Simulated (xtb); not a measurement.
xtb input:

```bash
xtb mol.xyz --gfn 2 --sp --chrg 1 --uhf 0
```
mol.xyz:
```
3

Li    -1.19907234    -0.85376946     0.01581383
Li     1.58418965    -0.95596872    -0.00583821
Li    -0.38511731     1.80973817    -0.00997563
```

**Question.** Predict the final energy.

**Answer.** -0.43889 Eh (GFN2-xTB).

This state (charge 1, singlet) is run at the relaxed geometry of the species with charge 0 and multiplicity 2.
